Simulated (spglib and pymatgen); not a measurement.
Space group I4/mmm (No. 139); a = 7.1742 Å, b = 7.1742 Å, c = 9.6462 Å, α = 90.00°, β = 90.00°, γ = 90.00°

| atom | site | symmetry | x | y | z |
|---|---|---|---|---|---|
| Rb | 4d | -4m2 | 0.0000 | 0.5000 | 0.2500 |
| Rb | 2b | 4/mmm | 0.0000 | 0.0000 | 0.5000 |
| Y | 2a | 4/mmm | 0.0000 | 0.0000 | 0.0000 |
| F | 8i | m2m. | 0.0000 | 0.3039 | 0.0000 |
| F | 4e | 4mm | 0.0000 | 0.0000 | 0.2304 |

Problem. List all atoms of the conventional cell.

Solution. 20 atoms, in fractional coordinates:

| atom | x | y | z |
|---|---|---|---|
| Rb | 0.0000 | 0.5000 | 0.2500 |
| Rb | 0.0000 | 0.5000 | 0.7500 |
| Rb | 0.5000 | 0.0000 | 0.2500 |
| Rb | 0.5000 | 0.0000 | 0.7500 |
| Rb | 0.0000 | 0.0000 | 0.5000 |
| Rb | 0.5000 | 0.5000 | 0.0000 |
| Y | 0.0000 | 0.0000 | 0.0000 |
| Y | 0.5000 | 0.5000 | 0.5000 |
| F | 0.0000 | 0.3039 | 0.0000 |
| F | 0.0000 | 0.6961 | 0.0000 |
| F | 0.1961 | 0.5000 | 0.5000 |
| F | 0.3039 | 0.0000 | 0.0000 |
| F | 0.5000 | 0.1961 | 0.5000 |
| F | 0.5000 | 0.8039 | 0.5000 |
| F | 0.6961 | 0.0000 | 0.0000 |
| F | 0.8039 | 0.5000 | 0.5000 |
| F | 0.0000 | 0.0000 | 0.2304 |
| F | 0.0000 | 0.0000 | 0.7696 |
| F | 0.5000 | 0.5000 | 0.2696 |
| F | 0.5000 | 0.5000 | 0.7304 |

Structure: Materials Project mp-7617, relaxed with DFT. Analysis: spglib and pymatgen, 0.01 Å.
